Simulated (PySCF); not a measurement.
Positional isomers: styrene silyl+vinyl. All species are isolated molecules in the gas phase. One relaxed conformer stands for each flexible species; it need not be the lowest. Strings in code marks are SMILES.

Computed with PBE-D3(BJ)/def2-TZVP // B3LYP-D3(BJ)/def2-SVP in PySCF. All candidates: neutral, multiplicity 1. Excitations are Tamm–Dancoff values on a coarser integration grid. The basis has no diffuse functions, so Rydberg states are missing or too high.

```json
{
  "HOMO": "-5.39 eV",
  "T1 excitation (TDA)": "2.43 eV",
  "HOMO–LUMO gap": "2.89 eV"
}
```

### Question
Identify which member has these values.
A) `C=C/C=C\c1cccc([SiH3])c1` (C–C–C–C torsion -175°, C–C–C–C torsion -146°)
B) `C=C/C=C\c1ccc([SiH3])cc1` (C–C–C–C torsion 175°, C–C–C–C torsion 148°)
C) `C=C/C=C/c1cccc([SiH3])c1` (C–C–C–C torsion -180°, C–C–C–C torsion 1°)
D) `C=C/C(=C/[SiH3])c1ccccc1` (C–C–C–C torsion -174°, C–C–C–C torsion -118°)

### Answer
C, `C=C/C=C/c1cccc([SiH3])c1` (C–C–C–C torsion -180°, C–C–C–C torsion 1°). The others give `C=C/C(=C/[SiH3])c1ccccc1` (C–C–C–C torsion -174°, C–C–C–C torsion -118°): -5.81 eV, 2.92 eV, 3.53 eV; `C=C/C=C\c1cccc([SiH3])c1` (C–C–C–C torsion -175°, C–C–C–C torsion -146°): -5.49 eV, 2.66 eV, 3.15 eV; `C=C/C=C\c1ccc([SiH3])cc1` (C–C–C–C torsion 175°, C–C–C–C torsion 148°): -5.51 eV, 2.60 eV, 3.05 eV
